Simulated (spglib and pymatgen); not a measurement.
# La3Ir in Pnma

Space group Pnma (No. 62); a = 7.390 Å, b = 10.243 Å, c = 6.726 Å, α = 90.00°, β = 90.00°, γ = 90.00°

```json
[
 {"atom": "La", "site": "8d", "symmetry": "1", "x": "0.1596", "y": "0.0688", "z": "0.1755"},
 {"atom": "La", "site": "4c", "symmetry": ".m.", "x": "0.0488", "y": "0.2500", "z": "0.6475"},
 {"atom": "Ir", "site": "4c", "symmetry": ".m.", "x": "0.3751", "y": "0.2500", "z": "0.4346"}
]
```

### Question
Describe the stacking of atomic layers parallel to (010) and the surface mesh of an ideal cut.

### Answer
Surface mesh 6.726 Å × 7.390 Å, angle 90.0°, area 49.70 Å². The stacking repeats (up to a lateral shift) every 10.243 Å. Layers (atoms within 0.1 Å grouped), per mesh:

| layer | height (Å) | atoms | gap to next (Å) |
|---|---|---|---|
| 1 | 0.00 | Ir2 La2 | 1.86 |
| 2 | 1.86 | La2 | 1.41 |
| 3 | 3.26 | La2 | 1.86 |
| 4 | 5.12 | Ir2 La2 | 1.86 |
| 5 | 6.98 | La2 | 1.41 |
| 6 | 8.39 | La2 | 1.86 |

Structure: Materials Project mp-1188506, relaxed with DFT. Worked out with spglib and pymatgen to 0.01 Å.
